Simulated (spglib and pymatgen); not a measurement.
```cif
data_BRh3Y
_chemical_formula_sum 'Y1 B1 Rh3'
_space_group_name_H-M_alt 'Pm-3m'
_space_group_IT_number 221
_space_group_name_Hall '-P 4 2 3'
_cell_length_a 4.17882
_cell_length_b 4.17882
_cell_length_c 4.17882
_cell_angle_alpha 90.000
_cell_angle_beta 90.000
_cell_angle_gamma 90.000
loop_
_atom_site_label
_atom_site_type_symbol
_atom_site_symmetry_multiplicity
_atom_site_Wyckoff_symbol
_atom_site_fract_x
_atom_site_fract_y
_atom_site_fract_z
_atom_site_occupancy
Y1 Y 1 a 0.00000 0.00000 0.00000 1
B1 B 1 b 0.50000 0.50000 0.50000 1
Rh1 Rh 3 c 0.00000 0.50000 0.50000 1
```

**Question.** Which lines does a powder of this crystal give with Co Kα radiation (λ = 1.79026 Å)?

**Answer.** Simulated powder pattern, Co Kα, λ = 1.79026 Å (kinematic, ideal powder, no thermal factors, no anomalous dispersion; the 30 strongest lines at most, above 1 %, up to 2θ = 90°):

| 2θ (°) | I/Imax (%) | hkl |
|---|---|---|
| 24.74 | 1.5 | (100) |
| 43.56 | 100 | (111) |
| 50.73 | 52 | (200) |
| 74.58 | 33 | (220) |

The structure is the DFT-relaxed one (GGA, GGA+U or r2SCAN) of Materials Project entry mp-29725. Analysis: spglib and pymatgen, 0.01 Å.
